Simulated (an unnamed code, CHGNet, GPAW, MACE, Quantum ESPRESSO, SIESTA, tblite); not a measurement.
# RbB5H5 (P2_1/c) (88 atoms) in other programs, against a plane-wave reference

Wanted: errors of other methods on RbB5H5 (P2_1/c) (88 atoms). A plane-wave run serves as the reference.

Method: Kohn-Sham DFT, PBE, PAW, plane waves, in the unnamed code.

## Step 1: Set-up

The cell holds 88 atoms: 8 Rb, 40 B and 40 H. Its edges and angles: a = 7.042 Å, b = 11.369 Å, c = 14.504 Å, α = 90.0°, β = 114.8°, γ = 90.0°. It derives from RbB5H5 (P2_1/c), repeated 1×1×1. RbB5H5, space group P2_1/c, structure from the Crystallography Open Database, 1 x 1 x 1 conventional cells; every coordinate displaced by a Gaussian of 0.02 Å; bonds to H set to neutron lengths (C-H 1.089, N-H 1.015, O-H 0.983, B-H 1.19 Å) where the listed ones are shorter. Then every atom was moved at random, 0.03 Å r.m.s. a Cartesian component (hydrogen 0.6 of that).

## Step 2: The reference run

The PAW files are the set soft_2.

The input, input.yaml:

```yaml
crystal:
  lattice:
    - [7.0423, 0.0, 0.0]
    - [0.0, 11.3688, 0.0]
    - [-6.08516, 0.0, 13.16563]
  atoms:
    - { symbol: Rb, position: [0.1022, 0.03457, 0.32998] }
    - { symbol: Rb, position: [0.89833, 0.5394, 0.16875] }
    - { symbol: Rb, position: [0.89461, 0.96985, 0.6679] }
    - { symbol: Rb, position: [0.10908, 0.46769, 0.82858] }
    [... 78 atom lines left out ...]
    - { symbol: H, position: [0.8304, 0.59799, 0.52126] }
    - { symbol: H, position: [0.1584, 0.10285, 0.97906] }
    - { symbol: H, position: [0.9045, 0.31002, 0.59296] }
    - { symbol: H, position: [0.09897, 0.80911, 0.90533] }
    - { symbol: H, position: [0.09635, 0.6898, 0.40621] }
    - { symbol: H, position: [0.9086, 0.18658, 0.09675] }
kpoints:
  mp_grid: { grid: [1, 1, 1] }
hamiltonian:
  xc: pbe
scf:
  occupations: { method: fermi_dirac, width: 0.05 }
output:
  forces: true
  eigenvalues: true
  populations: true
  stress: true
```

The run is started by

```console
$ dft run input.yaml --threads 4 --pin off --max-ram 8192MiB --backend cpu --events-out ev --progress --plain --runs-dir out
```

What it wrote:

```text
[...]
Pseudopotentials: kind: paw
Pseudopotential: Rb, paw, valence charge 9, recommended cutoff 420 eV (normal), Rb.paw
Pseudopotential: B, paw, valence charge 3, recommended cutoff 420 eV (normal), B.paw
Pseudopotential: H, paw, valence charge 1, recommended cutoff 420 eV (normal), H.paw
[... 5 lines on functional and potentials left out ...]
Crystal: 88 atoms, lattice volume = 1054.073 Å³
Basis set: ecut = 420 eV, 20549 PW (Γ), exchange–correlation on 96×160×200 points (8 copies of the dense FFT grid, shifted against one another)
Bands: 204, of which v1, the nominal top of the filled ones, is band 116 counted from 1 (115 counted from 0)
Symmetry: 1 space group operations
Space group: P1 (ITA 1), of the structure as read, at distance tolerance 1.0e-4 Å
k-points: 1
[... 7 lines on functional and potentials left out ...]
Initial density: superposition of atomic densities (neutral atoms: chi_scale 0, normalization atom), corrected by the library's trained network
Initial wavefunctions: pseudopotential atomic-orbital guess
[...]
SCF iter   1: F=—  HF=-33012.889331 eV  |F-HF|=—  |Δ(HF+E_count)|=         —  Δρ=4.61e-3  dr2=4.11e-1  ethr=1.77e-3  ⟨swp⟩=7.0  Hψ=1093  notcnv=0  defer=53
preconditioner: auto → Resta (q_TF=auto, 2.120 Å⁻¹)  ε∞=2.8  [insulator: Δε(μ)=3.187 eV  Ē_g=12.506 eV  σ=0.050 eV  W_gap=1.00  n_scr=168 (ndim 8)  ℏωp=16.8 eV  f_vac=0.126  D(μ)=0.00/eV (n_scr^D=0)  ε∞_Penn≈2.8]
[...]
SCF iter   8: F=—  HF=-33012.829941 eV  |F-HF|=—  |Δ(HF+E_count)|=   8.58e-7  Δρ=2.71e-6  dr2=1.68e-7  ethr=6.22e-10  ⟨swp⟩=2.0  Hψ=229  notcnv=0  defer=79
SCF iter   9: F=-33012.829941 eV  HF=-33012.829941 eV  |F-HF|=4.87e-9  |Δ(HF+E_count)|=   5.86e-8  Δρ=9.83e-7  dr2=1.94e-8  ethr=4.31e-11  ⟨swp⟩=19.0  Hψ=1463  notcnv=0
SCF 1 converged in 9 iterations: F = -33012.829941 eV  dr2 = 1.94e-8
[...]
SCF converged after 9 iterations
Free energy (F): -33012.829941 eV
Harris-Foulkes:  -33012.829941 eV  (|F-HF|=4.87e-9)
Internal energy: -33012.829941 eV  (E = F + TS)
E sigma→0 (E₀):  -33012.829941 eV
Fermi energy:    3.670136 eV
--- Per-component energies (eV) ---
[...]
Σ components = -33012.829941   (vs F -33012.829941, Δ=0.00e0)
--- Forces (eV/Å), atoms counted from 1 ---
  atom   1  Rb    -0.68928707     1.60288559    -0.69057475
  atom   2  Rb     0.61680820     1.39318159     0.77126779
  atom   3  Rb     1.02694822    -2.31338885     0.75779485
  atom   4  Rb    -1.13029810    -2.43633602    -0.93914951
[...]
atom  88  H     -0.70633265    -0.09930733     0.76821140
  max |Σ_I F_I| component: 2.13e-5 eV/Å
--- Stress (GPa, compression-positive) ---
        3.447153      -0.340442      -2.890446
       -0.340441       1.865307       0.307936
       -2.890444       0.307937       1.549348
  P = ⅓ Tr σ = 2.2873 GPa (22.873 kbar)
--- Band table (eV) ---
  k-point 0: bands = ["-24.2362", "-24.2017", "-24.1920", "-24.1797", [... 188 levels ...], "10.4763", "10.5456", "10.6150", "10.6580", "10.7255", "10.7577", "10.9216", "11.0109", "11.0369", "11.1949", "11.2155", "11.3257"]
--- Löwdin populations: 88 sites ---
  site symbol       q [e]
     0     Rb      8.0442
     1     Rb      8.0500
     2     Rb      8.0413
[...]
87      H      0.9829
  spilling = 0.007597 (of n_electrons = 232.000000)
```

Run time: 14 s. Hardware: 4 threads of Arm Neoverse N1, shared host; peak memory 1 GiB.

In the SCF lines HF is the Harris–Foulkes energy and dr2 the Hartree energy of the density residual, in eV; the loop may stop once dr2 is under the threshold and the program's other checks hold. Hψ counts applications of the Hamiltonian.

Numbers from this run:

- free energy: -33012.8299 eV
- free energy per atom: -375.1458 eV/atom
- SCF cycles: 9
- pressure: 2.287 GPa
- r.m.s. force component: 2.037 eV/Å
- longest force: 13.65 eV/Å
- Fermi energy: 3.67 eV
- gap (highest filled to lowest empty level): 3.174 eV
- spilling of the projection: 0.007597

Length of the force by element:

```tsv
element	coordination	atoms	mean length of the force (eV/Å)	spread	least	most
B	all	40	4.04	2.73	1.27	13.6
H	all	40	1.32	0.918	0.0698	3.46
Rb	all	8	2.22	0.362	1.71	2.85
```

Löwdin charges by element (they lack the spilled electrons, 0.020 e an atom on average):

```tsv
element	coordination	atoms	mean charge (e)	spread	least	most
B	all	40	-0.165	0.0277	-0.228	-0.111
H	all	40	0.0162	0.0257	-0.0306	0.0653
Rb	all	8	0.966	0.0111	0.95	0.978
```

The levels nearest the highest filled one (over half full), pooled over k-points and spins:

```tsv
level less the highest filled one (eV)	occupation
-0.581	2
-0.371	2
-0.163	2
-0.157	2
-0.027	2
0	2
3.17	0
3.27	0
3.30	0
3.35	0
3.43	0
3.46	0
```

The run ends at a pressure of 2.29 GPa, with forces up to 14 eV/Å.

## Step 3: What was run beside it

The programs:
- CHGNet: machine-learned potential, published weights.
- GPAW 26.7.0: PAW with atomic orbitals (LCAO), plane waves or a real-space grid of spacing h.
- MACE: machine-learned potential, published weights.
- Quantum ESPRESSO 7.5: plane waves; labels (QE) give functional, pseudopotential set and cutoffs of waves/density.
- SIESTA 5.4.2: numerical atomic orbitals, whose automatically made sets are far from complete, with PseudoDojo norm-conserving potentials that we converted to its format (checked against plane waves on the same files for H, C, O, Si, Ge and Ca alone); labels give functional, basis size, energy shift and mesh cutoff.
- tblite 0.8.0: extended tight binding, driven from Python.

All use the same cell and atoms; the electronic-structure runs use the same k-mesh, and an electronic temperature of 580 K (0.05 eV) where levels are smeared.

Differences are against the plane-wave reference, forces as r.m.s. over components; share is that over the reference's r.m.s. force, slope the least-squares factor from reference forces to these. Total energies of different programs have different zeros and aren't compared.

```tsv
run	Δ force, r.m.s. (meV/Å)	share (%)	slope	Δ pressure (GPa)	Δ gap (eV)	cores	CPU time	memory (GiB)
reference	-	-	-	-	-	4	52 s	1.0
CHGNet r2SCAN potential	986	48.4	0.551	-2.57	-	1	-	-
GPAW PBE, LCAO dzp, h 0.2 Å	234	11.5	1.072	-	0.0695	1	-	-
GPAW PBE, LCAO dzp, h 0.28 Å (coarse)	763	37.4	1.086	-	0.0712	1	-	-
GPAW PBE, LCAO sz(dzp), h 0.2 Å (coarse)	710	34.8	1.141	-	0.310	1	-	-
GPAW PBE, LCAO szp(dzp), h 0.2 Å (coarse)	433	21.3	1.090	-	0.163	1	-	-
MACE MP-0b2 small potential	333	16.3	0.923	-1.04	-	1	-	-
MACE MPA-0 medium potential	269	13.2	0.965	0.154	-	1	-	-
QE PBE, gbrv-1.5, 40/200 Ry	20.1	0.986	0.997	-0.0603	0.0072	2	-	-
QE PBE, sg15-1.2, 60/240 Ry (coarse)	55.4	2.72	0.985	-0.728	0.0198	2	-	-
QE PBE, sssp-1.3.0-efficiency, 45/360 Ry	13.2	0.650	0.997	-0.195	0.0069	2	-	-
SIESTA PBE, DZ, shift 0.01 Ry, mesh 300 Ry (coarse)	349	17.2	1.132	3.26	0.347	1	-	-
SIESTA PBE, DZP, shift 0.01 Ry, mesh 100 Ry (coarse)	312	15.3	1.097	3.43	0.0631	1	-	-
SIESTA PBE, DZP, shift 0.01 Ry, mesh 300 Ry	312	15.3	1.097	3.43	0.0631	2	-	-
SIESTA PBE, SZ, shift 0.01 Ry, mesh 300 Ry (coarse)	1065	52.3	1.200	13.1	0.267	1	-	-
SIESTA PBE, SZP, shift 0.01 Ry, mesh 300 Ry (coarse)	644	31.6	1.165	5.56	0.0885	1	-	-
tblite GFN1-xTB	636	31.2	0.840	-1.27	-	1	-	-
```

Rows marked coarse were listed beforehand as settings not expected to be converged; some can still land near the reference.

CPU time is summed over cores on a shared host, where runs went side by side, so it is rough.

Mean charges by element (e), by run and scheme:

```tsv
run	scheme	Rb	B	H
reference	Löwdin	+0.97	-0.17	+0.02
SIESTA PBE, DZP, shift 0.01 Ry, mesh 300 Ry	Hirshfeld	+0.52	-0.03	-0.07
tblite GFN1-xTB	Mulliken	+0.63	-0.01	-0.12
```

The reference's Löwdin charges lack the electrons that the projection spills, 0.020 e an atom on average.

Within one program, basis, potentials and functional, energies share a zero. Each run against its twin at the usual cutoff or grid and solver:

```tsv
run	twin	Δ energy (meV/atom)	Δ force, r.m.s. (meV/Å)
GPAW PBE, LCAO dzp, h 0.28 Å	LCAO dzp, h 0.2 Å	178	738
SIESTA PBE, DZP, shift 0.01 Ry, mesh 100 Ry	DZP, shift 0.01 Ry, mesh 300 Ry	0.0459	6.32
```

## Step 4: Outcome

- reference r.m.s. force component: 2.04 eV/Å
- nearest in forces: QE PBE, sssp-1.3.0-efficiency, 45/360 Ry, 0.65 %
- farthest in forces: SIESTA PBE, SZ, shift 0.01 Ry, mesh 300 Ry (coarse), 52 %

**Reading.** PBE on plane waves or a grid with other potentials, cutoffs or grids, coarse settings apart, differs from the reference by 0.65 % (QE PBE, sssp-1.3.0-efficiency, 45/360 Ry) to 0.99 % (QE PBE, gbrv-1.5, 40/200 Ry) of the r.m.s. force; this holds the reference's own error, so differences of a few per cent don't tell which side is nearer the exact PBE result (QE's 40 Ry are 544 eV, against the reference's 420 eV). The PBE runs in local orbitals, coarse settings apart, differ by 12 % (GPAW PBE, LCAO dzp, h 0.2 Å) to 15 % (SIESTA PBE, DZP, shift 0.01 Ry, mesh 300 Ry); basis, grid and potentials can all enter. Tight binding differs by 31 % (tblite GFN1-xTB); it is another model, with fitted parameters of its own, and the xTB methods hold dispersion. Machine-learned potentials differ by 13 % (MACE MPA-0 medium potential) to 48 % (CHGNet r2SCAN potential); they were trained on other programs' data, some at another functional. Runs with settings chosen to be coarse differ by 2.7 % (QE PBE, sg15-1.2, 60/240 Ry) to 52 % (SIESTA PBE, SZ, shift 0.01 Ry, mesh 300 Ry), their programs' other errors included. SIESTA PBE, SZP, shift 0.01 Ry, mesh 300 Ry stiffens the forces by a factor of 1.17 while following their directions (correlation 0.974); the slopes of the 5 SIESTA runs lie between 1.10 and 1.20. At the same functional, gaps differ from the reference's 3.17 eV by between +0.01 and +0.35 eV. These are spacings on the run's k-points, which needn't hold the band edges. In pressure, SIESTA PBE, SZ, shift 0.01 Ry, mesh 300 Ry misses by +13.1 GPa, at the same functional. Charges hang on model, scheme and program or settings: among these rows the mean for Rb runs from +0.52 to +0.97 e. In the reference: filled and empty levels are parted by 3.17 eV at Γ alone; the mesh holds the band edges only if they fold onto it, so the gap at this level can be narrower or closed, while semilocal functionals tend to narrow gaps against experiment. In the reference: mean Löwdin charges: B -0.17, H +0.02, Rb +0.97 e (they miss 0.76 % of the electrons, so they add up to more than the cell's charge). Periodic xTB results under one method name differ between programs and library versions. Machine-learned potentials mimic data converged in k, so the reference's own k-point error enters their differences. The published positions, changed by the recipe (random displacements or longer bonds to H), lie far from the minimum at this level of theory. The reference's pressure of 2.3 GPa belongs to a cell and atoms that aren't relaxed at this level. The electronic-structure runs sample only Γ, in a cell whose shortest periodic width is 6 Å.

[Also dropped from logs without a mark: logging warnings of Python, and SIESTA's first energy breakdown and zero terms.]

[Logs are printed without paths, hosts, clocks, repeated set-up lines and the standing remarks that a program may print on its own settings, such as how far it seeks lower states.]

[Hosts, paths, dates, database ids (printed as entryN), source tags and the programs' standing remarks are cut or masked in the printed files.]
